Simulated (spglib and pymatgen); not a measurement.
EuSiPd in P2₁3

Space group P2₁3 (No. 198); a = b = c = 6.4372 Å, α = β = γ = 90.00°

| atom | site | symmetry | x | y | z |
|---|---|---|---|---|---|
| Eu | 4a | .3. | 0.6239 | 0.6239 | 0.6239 |
| Si | 4a | .3. | 0.3320 | 0.3320 | 0.3320 |
| Pd | 4a | .3. | 0.9131 | 0.9131 | 0.9131 |

All Eu atoms are moved by 0.15 Å along [001], the rest is kept.

**Question.** Give the symmetry of the changed crystal and its independent sites.

**Answer.** Monoclinic, point group 2 (order 2, from 12), Pearson symbol mP12. Geometry alone; nothing is said of energy. Sites in one of the equivalent settings:

Space group P2₁ (No. 4); a = b = c = 6.437 Å, α = β = γ = 90.00°

| atom | site | symmetry | x | y | z |
|---|---|---|---|---|---|
| Eu | 2a | 1 | 0.3739 | 0.3528 | 0.6239 |
| Eu | 2a | 1 | 0.1261 | 0.1006 | 0.1239 |
| Si | 2a | 1 | 0.0820 | 0.6680 | 0.3320 |
| Si | 2a | 1 | 0.4180 | 0.8320 | 0.8320 |
| Pd | 2a | 1 | 0.3369 | 0.5869 | 0.0869 |
| Pd | 2a | 1 | 0.8369 | 0.4131 | 0.4131 |

The structure is the DFT-relaxed one (GGA, GGA+U or r2SCAN) of Materials Project entry mp-1102440. Worked out with spglib and pymatgen to 0.01 Å.
